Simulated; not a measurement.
A self-consistent single point of BaF2 (I4mm, 3 atoms in the cell) with the unnamed code.

Method of the run: PBE, PAW files (plane waves; the unnamed code).

```
CELL_PARAMETERS angstrom
      0.00000     3.09070     3.09070
      3.09070     0.00000     3.09070
      3.09070     3.09070     0.00000
ATOMIC_POSITIONS crystal
  Ba 0.00809 0.00809 0.99191
  F  0.25000 0.25000 0.25000
  F  0.75000 0.75000 0.75000
```

Reference input (self-consistent single point, DFT, PBE, plane waves, PAW files): basis.ecutwfc = 30.9 Ry; kpoints.mp_grid.grid = 7 7 7; hamiltonian.xc = pbe; hamiltonian.pseudopotentials = {kind: paw} (the program's default PAW files); scf.occupations.method = fermi_dirac; scf.occupations.width = 0.0007 Ry. This run's input differs from it in these lines:

Input for the unnamed code:
```diff
@@ -13,3 +13,3 @@
 kpoints:
-  mp_grid: { grid: [7, 7, 7] }
+  mp_grid: { grid: [12, 12, 12] }
 hamiltonian:
```

Log, with long lists cut:

```
SCF iter   1: F=—  HF=-7575.394564 eV  |F-HF|=—  |Δ(HF+E_count)|=         —  Δρ=1.42e-1  dr2=1.06e1  ethr=3.10e-3  ⟨swp⟩=9.8  Hψ=20176  notcnv=0
all-band conjugate gradients solve this SCF's bands
preconditioner: auto → none
SCF iter   2: F=—  HF=-7572.588386 eV  |F-HF|=—  |Δ(HF+E_count)|=    2.81e0  Δρ=3.06e-2  dr2=3.46e-1  ethr=3.10e-3  ⟨swp⟩=4.5  Hψ=8889  notcnv=0  defer=1
SCF iter   3: F=—  HF=-7572.540611 eV  |F-HF|=—  |Δ(HF+E_count)|=   4.78e-2  Δρ=8.01e-3  dr2=3.80e-2  ethr=1.44e-3  ⟨swp⟩=2.1  Hψ=4472  notcnv=0
SCF iter   4: F=—  HF=-7572.559880 eV  |F-HF|=—  |Δ(HF+E_count)|=   1.93e-2  Δρ=1.24e-3  dr2=9.30e-4  ethr=1.58e-4  ⟨swp⟩=3.6  Hψ=5099  notcnv=0  defer=1
SCF iter   5: F=—  HF=-7572.560994 eV  |F-HF|=—  |Δ(HF+E_count)|=   1.11e-3  Δρ=1.52e-4  dr2=1.50e-5  ethr=3.88e-6  ⟨swp⟩=3.6  Hψ=6378  notcnv=0
SCF iter   6: F=—  HF=-7572.561069 eV  |F-HF|=—  |Δ(HF+E_count)|=   7.47e-5  Δρ=1.24e-5  dr2=1.17e-7  ethr=6.27e-8  ⟨swp⟩=2.0  Hψ=4453  notcnv=0
SCF iter   7: F=-7572.561069 eV  HF=-7572.561069 eV  |F-HF|=4.38e-9  |Δ(HF+E_count)|=   3.56e-8  Δρ=2.83e-6  dr2=5.71e-9  ethr=4.17e-10  ⟨swp⟩=6.4  Hψ=14324  notcnv=0
SCF 1 converged in 7 iterations: F = -7572.561069 eV  dr2 = 5.71e-9
Free energy (F): -7572.561069 eV
Internal energy: -7572.561069 eV  (E = F + TS)
E sigma→0 (E₀):  -7572.561069 eV
Fermi energy:    6.671208 eV
--- Forces (eV/Å), atoms counted from 1 ---
  atom   1  Ba    -0.00000000     0.00000000    -0.17488485
  atom   2  F      0.00000000    -0.00000000     0.08742495
  atom   3  F      0.00000000     0.00000000     0.08742495
--- Stress (GPa, compression-positive) ---
        1.885666       0.000000       0.000000
        0.000000       1.885666      -0.000000
        0.000000       0.000000       1.854024
  P = ⅓ Tr σ = 1.8751 GPa (18.751 kbar)
  The stress holds the Pulay correction. Without it, at fixed plane waves, as pw.x and ABINIT print it: P = 1.6341 GPa
```

The run converged in 7 iterations. Against the reference run the free energy stays essentially unchanged (within 1 meV/atom), the pressure hardly changes (1.87 to 1.88 GPa), the largest force stays at 0.175 eV/Å and the gap on the mesh goes from 6.890 to 6.869 eV.

The starting cell has typed, rounded lattice constants, without a prior relaxation at this level. Its lattice was rescaled by up to half a per cent. One atom was moved a little off its site on purpose. The unnamed code's pressure includes its estimate of the finite-basis (Pulay) stress.
